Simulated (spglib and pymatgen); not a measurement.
Space group Cmcm (No. 63); a = 4.3435 Å, b = 16.3202 Å, c = 4.3568 Å, α = β = γ = 90.00°

```json
[
 {"atom": "Nd", "site": "4c", "symmetry": "m2m", "x": "0.0000", "y": "0.1053", "z": "0.2500"},
 {"atom": "Fe", "site": "4c", "symmetry": "m2m", "x": "0.0000", "y": "0.3110", "z": "0.2500"},
 {"atom": "Ge", "site": "4c", "symmetry": "m2m", "x": "0.0000", "y": "0.4535", "z": "0.2500"},
 {"atom": "Ge", "site": "4c", "symmetry": "m2m", "x": "0.0000", "y": "0.7493", "z": "0.2500"}
]
```

Task: List the strongest reflections for Fe Kα radiation (λ = 1.93735 Å).

Result: Simulated powder pattern, Fe Kα, λ = 1.93735 Å (kinematic, ideal powder, no thermal factors, no anomalous dispersion; the 30 strongest lines at most, above 1 %, up to 2θ = 90°):

```
2θ (°)  d (Å)  I/Imax (%)       hkl
------  -----  ----------  --------
13.64   8.160         3.2     (020)
29.20   3.843         7.0     (021)
33.16   3.394         4.2     (130)
37.38   3.023          20     (111)
37.96   2.978         3.8     (041)
41.72   2.720         9.7     (060)
42.42   2.678         100     (131)
43.58   2.609          34     (150)
49.65   2.307          27     (061)
51.28   2.239         2.0     (151)
52.81   2.178          29     (002)
52.98   2.172          29     (200)
56.27   2.054         1.0     (170)
61.64   1.891         2.0     (221)
62.84   1.858         1.5     (171)
63.24   1.848         8.2     (081)
63.79   1.833         1.5     (132)
67.01   1.755         1.4     (241)
69.46   1.700         4.6     (062)
69.61   1.697         4.6     (260)
70.74   1.673         9.4     (190)
70.80   1.672          17     (152)
75.55   1.581          16     (261)
76.65   1.562         6.3     (191)
78.07   1.538          19     (202)
87.00   1.407         7.3     (281)
87.25   1.404         1.4  (1 11 0)
89.79   1.372         1.7     (113)
```

Structure: Materials Project mp-1078997, relaxed with DFT. By spglib and pymatgen, symprec 0.01 Å.
